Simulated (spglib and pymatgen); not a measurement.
```cif
data_CuNdO8W2
_chemical_formula_sum 'Nd1 Cu1 W2 O8'
_space_group_name_H-M_alt 'P1'
_space_group_IT_number 1
_space_group_name_Hall 'P 1'
_cell_length_a 5.14919
_cell_length_b 6.09952
_cell_length_c 6.32337
_cell_angle_alpha 108.428
_cell_angle_beta 92.548
_cell_angle_gamma 112.156
loop_
_space_group_symop_operation_xyz
  'x, y, z'
loop_
_atom_site_label
_atom_site_type_symbol
_atom_site_symmetry_multiplicity
_atom_site_Wyckoff_symbol
_atom_site_fract_x
_atom_site_fract_y
_atom_site_fract_z
_atom_site_occupancy
Nd1 Nd 1 a 0.36718 0.90034 0.27269 1
Cu1 Cu 1 a 0.86184 0.89340 0.76642 1
W1 W 1 a 0.62325 0.38527 0.93574 1
W2 W 1 a 0.12270 0.41359 0.61521 1
O1 O 1 a 0.35560 0.21736 0.61024 1
O2 O 1 a 0.87092 0.62801 0.19165 1
O3 O 1 a 0.87078 0.16350 0.36459 1
O4 O 1 a 0.39638 0.58690 0.93931 1
O5 O 1 a 0.34120 0.64273 0.49948 1
O6 O 1 a 0.84630 0.20094 0.80273 1
O7 O 1 a 0.39726 0.15217 0.04402 1
O8 O 1 a 0.90269 0.60038 0.75184 1
```

Compute the powder pattern for Co Kα radiation (λ = 1.79026 Å).

Simulated powder pattern, Co Kα, λ = 1.79026 Å (kinematic, ideal powder, no thermal factors, no anomalous dispersion; the 30 strongest lines at most, above 1 %, up to 2θ = 90°):

| 2θ (°) | d (Å) | I/Imax (%) | hkl |
|---|---|---|---|
| 17.47 | 5.894 | 26 | (001) |
| 19.56 | 5.271 | 34 | (010) |
| 21.04 | 4.902 | 61 | (0 -1 1) |
| 30.54 | 3.399 | 100 | (-1 1 1) |
| 30.77 | 3.374 | 99 | (101) |
| 30.79 | 3.372 | 33 | (011) |
| 33.69 | 3.089 | 45 | (0 -1 2) |
| 34.07 | 3.056 | 76 | (1 1 -1) |
| 35.91 | 2.903 | 69 | (1 -2 1) |
| 38.21 | 2.735 | 20 | (-1 0 2) |
| 39.70 | 2.636 | 21 | (1 -1 2) |
| 39.71 | 2.635 | 39 | (020) |
| 40.76 | 2.570 | 51 | (2 -1 0) |
| 41.52 | 2.525 | 15 | (1 1 -2) |
| 45.63 | 2.308 | 16 | (102) |
| 46.88 | 2.250 | 13 | (012) |
| 52.41 | 2.027 | 12 | (-2 0 2) |
| 53.39 | 1.992 | 19 | (1 2 -2) |
| 54.21 | 1.965 | 15 | (003) |
| 54.77 | 1.946 | 20 | (0 -2 3)+(1 1 -3) |
| 55.32 | 1.928 | 14 | (2 -2 2) |
| 57.10 | 1.873 | 21 | (210) |
| 58.73 | 1.825 | 12 | (0 -3 2) |
| 59.08 | 1.815 | 15 | (112) |
| 59.09 | 1.815 | 13 | (-1 2 2) |
| 59.32 | 1.809 | 23 | (2 -3 0) |
| 63.44 | 1.703 | 12 | (121) |
| 70.49 | 1.551 | 13 | (1 3 -1) |
| 72.16 | 1.520 | 12 | (3 -3 1) |
| 72.60 | 1.512 | 11 | (1 -4 1) |

Coordinates from mp-1179980 of the Materials Project (computed, not measured). By spglib and pymatgen, symprec 0.01 Å.
